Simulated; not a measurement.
Converging the k-point mesh at a smearing width of 0.02 eV: TiCo (P4mm, 2 atoms in the cell)

```xyz
2
Lattice="2.9810 0.0000 0.0000 0.0000 2.9810 0.0000 0.0000 0.0000 2.9810" Properties=species:S:1:pos:R:3 pbc="T T T"
Ti     0.0000     0.0000     0.0500
Co     1.4905     1.4905     1.4905
```

Method: LDA (PW92), PAW files made with PBE (plane waves).

Base settings: basis.ecutwfc = 420 eV; kpoints.mp_grid.grid = 11 11 11; hamiltonian.xc = lda; hamiltonian.pseudopotentials = {kind: paw} (the program's default PAW files); scf.occupations.method = fermi_dirac; scf.occupations.width = 0.1 eV.

In this ladder: scf.occupations.width = 0.02 eV.

The count of work is k-points × plane waves × bands × iterations; it is no time. 

The starting cell has typed, rounded lattice constants, without a prior relaxation at this level. Its lattice was rescaled by up to half a per cent. One atom was moved a little off its site on purpose. Spin polarisation is off. In the base run, with a pressure of about -14 GPa the cell is away from its equilibrium volume at this level. The program's pressure includes its estimate of the finite-basis (Pulay) stress.

Steps (kpoints.mp_grid.grid): 4 4 4; 5 5 5; 6 6 6; 7 7 7; 8 8 8; 10 10 10; 12 12 12; 15 15 15; 21 21 21; 26 26 26.

### Question
What is the coarsest kpoints.mp_grid.grid that holds the forces within 0.01 eV/Å of the last step, with all finer ones?

### Answer
8 8 8, at 0.040 of the last step's count of work; the step before is off by 0.011 eV/Å.

### Question
What is the coarsest kpoints.mp_grid.grid that holds the free energy within 1 meV/atom of the last step, with all finer ones?

### Answer
21 21 21; the step before is off by 1.5 meV/atom.

### Question
What is the coarsest kpoints.mp_grid.grid that holds the pressure within 0.2 GPa of the last step, with all finer ones?

### Answer
7 7 7, at 0.027 of the last step's count of work; the step before is off by 0.41 GPa.

| kpoints.mp_grid.grid | free energy less the last step's (meV/atom) | pressure (GPa) | largest difference of a force vector from the last step's (eV/Å) | count of work / last |
|---|---|---|---|---|
| 4 4 4 | -22.82 | -14.31 | 0.005 | 0.011 |
| 5 5 5 | 27.57 | -14.18 | 0.032 | 0.012 |
| 6 6 6 | -11.85 | -13.99 | 0.040 | 0.030 |
| 7 7 7 | 13.64 | -14.39 | 0.011 | 0.027 |
| 8 8 8 | -5.27 | -14.42 | 0.001 | 0.040 |
| 10 10 10 | -1.18 | -14.51 | 0.000 | 0.067 |
| 12 12 12 | 1.98 | -14.42 | 0.002 | 0.13 |
| 15 15 15 | -1.55 | -14.46 | 0.001 | 0.20 |
| 21 21 21 | 0.35 | -14.40 | 0.000 | 0.49 |
| 26 26 26 | 0.00 | -14.41 | 0.000 | 1.0 |

Keys are those of the program.
